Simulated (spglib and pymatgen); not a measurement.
```cif
data_Mn16Sn28Tm16
_chemical_formula_sum 'Tm16 Mn16 Sn28'
_space_group_name_H-M_alt 'I4/mmm'
_space_group_IT_number 139
_space_group_name_Hall '-I 4 2'
_cell_length_a 14.96215
_cell_length_b 14.96215
_cell_length_c 5.81362
_cell_angle_alpha 90.000
_cell_angle_beta 90.000
_cell_angle_gamma 90.000
loop_
_atom_site_label
_atom_site_type_symbol
_atom_site_symmetry_multiplicity
_atom_site_Wyckoff_symbol
_atom_site_fract_x
_atom_site_fract_y
_atom_site_fract_z
_atom_site_occupancy
Tm1 Tm 8 j 0.00000 0.19344 0.50000 1
Tm2 Tm 8 h 0.13913 0.13913 0.00000 1
Mn1 Mn 16 k 0.14984 0.35016 0.25000 1
Sn1 Sn 8 h 0.29643 0.29643 0.00000 1
Sn2 Sn 8 i 0.00000 0.28720 0.00000 1
Sn3 Sn 4 e 0.00000 0.00000 0.24953 1
Sn4 Sn 8 j 0.09705 0.50000 0.00000 1
```

List the strongest reflections for Cu Kα1 radiation (λ = 1.54056 Å).

Simulated powder pattern, Cu Kα1, λ = 1.54056 Å (kinematic, ideal powder, no thermal factors, no anomalous dispersion; the 30 strongest lines at most, above 1 %, up to 2θ = 90°):

```json
[
 {"2θ (°)": "30.44", "d (Å)": "2.934", "I/Imax (%)": "3.7", "hkl": "(510)"},
 {"2θ (°)": "30.73", "d (Å)": "2.907", "I/Imax (%)": "20", "hkl": "(002)"},
 {"2θ (°)": "33.66", "d (Å)": "2.661", "I/Imax (%)": "100", "hkl": "(431)+(501)"},
 {"2θ (°)": "33.86", "d (Å)": "2.645", "I/Imax (%)": "11", "hkl": "(440)"},
 {"2θ (°)": "35.20", "d (Å)": "2.548", "I/Imax (%)": "6.3", "hkl": "(222)"},
 {"2θ (°)": "35.79", "d (Å)": "2.507", "I/Imax (%)": "3.6", "hkl": "(521)"},
 {"2θ (°)": "35.98", "d (Å)": "2.494", "I/Imax (%)": "19", "hkl": "(600)"},
 {"2θ (°)": "36.24", "d (Å)": "2.477", "I/Imax (%)": "33", "hkl": "(312)"},
 {"2θ (°)": "40.17", "d (Å)": "2.243", "I/Imax (%)": "5.4", "hkl": "(332)"},
 {"2θ (°)": "41.10", "d (Å)": "2.194", "I/Imax (%)": "9.6", "hkl": "(422)"},
 {"2θ (°)": "41.62", "d (Å)": "2.168", "I/Imax (%)": "3.8", "hkl": "(541)"},
 {"2θ (°)": "42.70", "d (Å)": "2.116", "I/Imax (%)": "8.8", "hkl": "(550)+(710)"},
 {"2θ (°)": "45.16", "d (Å)": "2.006", "I/Imax (%)": "7.6", "hkl": "(701)"},
 {"2θ (°)": "49.64", "d (Å)": "1.835", "I/Imax (%)": "4.8", "hkl": "(622)"},
 {"2θ (°)": "50.09", "d (Å)": "1.819", "I/Imax (%)": "9.4", "hkl": "(651)"},
 {"2θ (°)": "51.66", "d (Å)": "1.768", "I/Imax (%)": "3.9", "hkl": "(811)+(741)"},
 {"2θ (°)": "53.52", "d (Å)": "1.711", "I/Imax (%)": "4.7", "hkl": "(552)+(712)"},
 {"2θ (°)": "56.49", "d (Å)": "1.628", "I/Imax (%)": "4.7", "hkl": "(732)"},
 {"2θ (°)": "56.53", "d (Å)": "1.627", "I/Imax (%)": "23", "hkl": "(433)+(503)"},
 {"2θ (°)": "59.05", "d (Å)": "1.563", "I/Imax (%)": "3.2", "hkl": "(761)+(921)"},
 {"2θ (°)": "60.06", "d (Å)": "1.539", "I/Imax (%)": "3.1", "hkl": "(822)"},
 {"2θ (°)": "64.01", "d (Å)": "1.453", "I/Imax (%)": "6.5", "hkl": "(004)"},
 {"2θ (°)": "64.18", "d (Å)": "1.450", "I/Imax (%)": "5.2", "hkl": "(842)"},
 {"2θ (°)": "67.35", "d (Å)": "1.389", "I/Imax (%)": "7.3", "hkl": "(10 4 0)"},
 {"2θ (°)": "68.86", "d (Å)": "1.362", "I/Imax (%)": "3.6", "hkl": "(653)"},
 {"2θ (°)": "70.12", "d (Å)": "1.341", "I/Imax (%)": "3.4", "hkl": "(772)"},
 {"2θ (°)": "70.76", "d (Å)": "1.330", "I/Imax (%)": "5.2", "hkl": "(10 0 2)+(862)"},
 {"2θ (°)": "72.40", "d (Å)": "1.304", "I/Imax (%)": "6.5", "hkl": "(10 5 1)+(11 2 1)"},
 {"2θ (°)": "75.68", "d (Å)": "1.256", "I/Imax (%)": "4.1", "hkl": "(604)"},
 {"2θ (°)": "88.77", "d (Å)": "1.101", "I/Imax (%)": "3.9", "hkl": "(10 5 3)+(11 2 3)"}
]
```

Coordinates from mp-570163 of the Materials Project (computed, not measured). By spglib and pymatgen, symprec 0.01 Å.
